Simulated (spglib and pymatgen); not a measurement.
```cif
data_Nd2Ru8Sb24
_chemical_formula_sum 'Nd2 Sb24 Ru8'
_space_group_name_H-M_alt 'Im-3'
_space_group_IT_number 204
_space_group_name_Hall '-I 2 2 3'
_cell_length_a 9.33053
_cell_length_b 9.33053
_cell_length_c 9.33053
_cell_angle_alpha 90.000
_cell_angle_beta 90.000
_cell_angle_gamma 90.000
loop_
_atom_site_label
_atom_site_type_symbol
_atom_site_symmetry_multiplicity
_atom_site_Wyckoff_symbol
_atom_site_fract_x
_atom_site_fract_y
_atom_site_fract_z
_atom_site_occupancy
Nd1 Nd 2 a 0.00000 0.00000 0.00000 1
Sb1 Sb 24 g 0.00000 0.34059 0.15805 1
Ru1 Ru 8 c 0.25000 0.25000 0.25000 1
```

### Question
State what symmetry allows for the dielectric, piezoelectric and elastic tensors.

### Answer
```
Quantity                                                                                Value
------------------------  -------------------------------------------------------------------
Point group                                                                               m-3
Centre of inversion                                                                       yes
Chiral (Sohncke) group                                                                     no
Spontaneous polarisation                                                            forbidden
Dielectric tensor                                       1 independent; non-zero ε11, ε22, ε33
Piezoelectric tensor                                                                 all zero
Elastic tensor            3 independent; non-zero C11, C12, C13, C22, C23, C33, C44, C55, C66
```

(Cartesian frame: a along x, b in the xy plane; Voigt indices.)

Coordinates from mp-1189354 of the Materials Project (computed, not measured). Worked out with spglib and pymatgen to 0.01 Å.
